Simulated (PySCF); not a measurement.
Gas-phase reaction: 3 VOF3 + 3 F2O ⇌ 3 VF5 + 2 O3

Computed with PySCF (xtb for GFN2) and rigid-rotor harmonic-oscillator thermochemistry at 1 bar. † marks an energy on the PBE0/def2-TZVP geometry and frequencies; other levels use their own. MP2 and CCSD(T) freeze the core. 6-31G* has spherical d functions here. All species are closed-shell singlets. B3LYP is the form with VWN-RPA correlation. MP2 isn't extrapolated to the basis-set limit; its ΔH°(298 K) is -275.6 kJ in def2-SVP and -303.0 kJ in def2-TZVPP. CCSD(T) isn't extrapolated to the basis-set limit; its ΔH°(298 K) is -333.4 kJ in def2-SVP and -410.8 kJ in def2-TZVPP. The harmonic model lacks anharmonicity and excited electronic states, which grow with temperature; levels with a mode under 35 cm⁻¹ are left out. Strong static correlation: O3. Soft modes under 120 cm⁻¹ make the harmonic entropy rough for VF5. Warning, large T1 diagnostic: O3, VF5, VOF3 (CCSD(T)/def2-SVP†).

```csv
level,"ΔE electronic, kJ","ΔH°(298 K), kJ","ΔS°(298 K), J/K","ΔG°(1600 K), kJ"
B3LYP/6-31G*,-521,-514,-200,-213
CCSD(T)/def2-SVP†,-341,-333,-198,-36
GFN2-xTB,-951,-940,-208,-625
HF/6-31G*,-261,-255,-204,50
MP2/def2-SVP†,-283,-276,-198,21
MP2/def2-TZVPP†,-310,-303,-198,-6
PBE/def2-SVP,-597,-590,-200,-288
LDA/def2-TZVP†,-686,-679,-198,-382
ωB97M-V/def2-TZVP†,-451,-444,-198,-147
```
ΔH° is lowest at GFN2-xTB and highest at HF/6-31G*. No reference value is set beside these.
